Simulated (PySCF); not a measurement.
Gas-phase reaction: 2 InHCl₂ + H₂ ⇌ 2 InH₂Cl + Cl₂

Computed with PySCF and rigid-rotor harmonic-oscillator thermochemistry at 1 bar. † marks an energy on the PBE0/def2-TZVP geometry and frequencies; other levels use their own. MP2 and CCSD(T) freeze the core. All species are closed-shell singlets. In: scalar-relativistic def2 core potential, no spin-orbit coupling. InHCl₂, InH₂Cl: computed as isolated molecules; such fragments, hydroxides, amides, oligomers or adducts are transient or little studied in the gas. MP2 isn't extrapolated to the basis-set limit; its ΔH°(298 K) is 423.7 kJ in def2-SVP and 405.3 kJ in def2-TZVPP. CCSD(T) isn't extrapolated to the basis-set limit; its ΔH°(298 K) is 399.4 kJ in def2-SVP and 382.8 kJ in def2-TZVPP. The harmonic model lacks anharmonicity and excited electronic states, which grow with temperature; levels with a mode under 35 cm⁻¹ are left out. Soft modes under 120 cm⁻¹ make the harmonic entropy rough for InHCl₂.

```json
[
 {"level": "BLYP/def2-TZVP†", "ΔE electronic, kJ": "358", "ΔH°(298 K), kJ": "355", "ΔS°(298 K), J/K": "18", "ΔG°(800 K), kJ": "344"},
 {"level": "CCSD(T)/def2-SVP†", "ΔE electronic, kJ": "403", "ΔH°(298 K), kJ": "399", "ΔS°(298 K), J/K": "18", "ΔG°(800 K), kJ": "389"},
 {"level": "MP2/def2-TZVPP†", "ΔE electronic, kJ": "408", "ΔH°(298 K), kJ": "405", "ΔS°(298 K), J/K": "18", "ΔG°(800 K), kJ": "395"},
 {"level": "PBE0/def2-QZVP†", "ΔE electronic, kJ": "371", "ΔH°(298 K), kJ": "368", "ΔS°(298 K), J/K": "18", "ΔG°(800 K), kJ": "357"},
 {"level": "PBE0/def2-SVP†", "ΔE electronic, kJ": "389", "ΔH°(298 K), kJ": "386", "ΔS°(298 K), J/K": "18", "ΔG°(800 K), kJ": "375"},
 {"level": "PBE0/def2-TZVP", "ΔE electronic, kJ": "374", "ΔH°(298 K), kJ": "371", "ΔS°(298 K), J/K": "18", "ΔG°(800 K), kJ": "360"},
 {"level": "r2SCAN/def2-TZVP†", "ΔE electronic, kJ": "389", "ΔH°(298 K), kJ": "386", "ΔS°(298 K), J/K": "18", "ΔG°(800 K), kJ": "376"},
 {"level": "ωB97M-V/def2-TZVP†", "ΔE electronic, kJ": "378", "ΔH°(298 K), kJ": "375", "ΔS°(298 K), J/K": "18", "ΔG°(800 K), kJ": "364"},
 {"level": "ωB97X-V/def2-TZVP†", "ΔE electronic, kJ": "381", "ΔH°(298 K), kJ": "378", "ΔS°(298 K), J/K": "18", "ΔG°(800 K), kJ": "367"}
]
```
ΔH° is lowest at BLYP/def2-TZVP† and highest at MP2/def2-TZVPP†. No reference value is set beside these.
